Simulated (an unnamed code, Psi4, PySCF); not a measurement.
Reaction (SMILES): [SiH][SiH3] (Si2H4) → [SiH2]=[SiH2] (Si2H4)

Quantity: isomerisation energy (electronic), in kcal/mol. Set-up: 6-311+G** with 5d, 6d on Na to Ar in the unnamed code; spin-orbit terms left out; valence correlation only; non-relativistic; dispersion terms only where a functional's name holds one; LANL2DZ with its own core potentials from Na on; 6-31G* and kin with 6d, 5d where marked. Ab initio and DFT rows: single points at B3LYP-D3(BJ) geometries (unnamed code). The Hartree-Fock reference of [SiH][SiH3] (Si2H4), [SiH2]=[SiH2] (Si2H4) is unstable towards a lower, spin-broken solution.

```
level                           program  isomerisation energy (electronic) (kcal/mol)
-----------------------  --------------  --------------------------------------------
HF/LANL2DZ                      unnamed                                          -5.2
PBE/STO-3G                      unnamed                                          -2.0
PBE/3-21G                       unnamed                                         -12.6
BLYP/6-31G*                     unnamed                                          -6.9
B3LYP/LANL2DZ                   unnamed                                         -12.1
B3LYP/cc-pVDZ                   unnamed                                          -5.7
PBE0/6-31G*                     unnamed                                          -7.4
M06-2X/6-311+G**                  PySCF                                          -4.5
wB97X-D/6-31G*                     Psi4                                          -4.3
wB97X-D/6-311+G**                  Psi4                                          -4.5
MP2/STO-3G                      unnamed                                           7.1
MP2/LANL2DZ                     unnamed                                         -14.4
B3PW91/6-31G* (5d)                PySCF                                          -7.1
PBE/def2-TZVPD                  unnamed                                          -9.4
B3LYP-D3(BJ)/def2-TZVPD  unnamed + dftd3                                          -6.6
```

No value to compare with is used here. The 13 habitual levels span -14.4 (MP2/LANL2DZ) to 7.1 kcal/mol (MP2/STO-3G); B3LYP-D3(BJ)/def2-TZVPD gives -6.6.

The levels are drawn from those run, B3LYP/6-31G* more often than the rest, none by its result; runs whose electronic state is in doubt are left out.
